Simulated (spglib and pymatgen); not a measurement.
## CoF3 structure problem

This cell was written in a non-standard basis with a shifted origin.

```
CoF3
1.0
    2.42243    -4.17864     0.00000
   -2.36141    -1.35453    -4.37022
    4.70221     5.53316     4.37022
Co F
2 6
Direct
  0.44561   0.98295   0.44724
  0.94561   0.48295   0.44724
  0.19592   0.34876   0.57383
  0.55082   0.09006   0.30877
  0.34040   0.87584   0.58571
  0.82541   0.72876   0.94219
  0.69530   0.61714   0.32065
  0.06581   0.23714   0.95229
```

Q: Reduce this cell to its standard setting and name the space group.

A: Triclinic, point group -1, Pearson symbol aP8; the primitive cell holds 8 atoms. Sites, in one of the equivalent choices of origin:

Space group P-1 (No. 2); a = 4.7632 Å, b = 4.7896 Å, c = 5.1488 Å, α = 63.02°, β = 62.70°, γ = 60.74°

| atom | site | symmetry | x | y | z |
|---|---|---|---|---|---|
| Co | 1a | -1 | 0.0000 | 0.0000 | 0.0000 |
| Co | 1h | -1 | 0.5000 | 0.5000 | 0.5000 |
| F | 2i | 1 | 0.2503 | 0.8763 | 0.2608 |
| F | 2i | 1 | 0.6052 | 0.2563 | 0.2544 |
| F | 2i | 1 | 0.1202 | 0.3849 | 0.7509 |

Coordinates from mp-559473 of the Materials Project (computed, not measured). By spglib and pymatgen, symprec 0.01 Å.
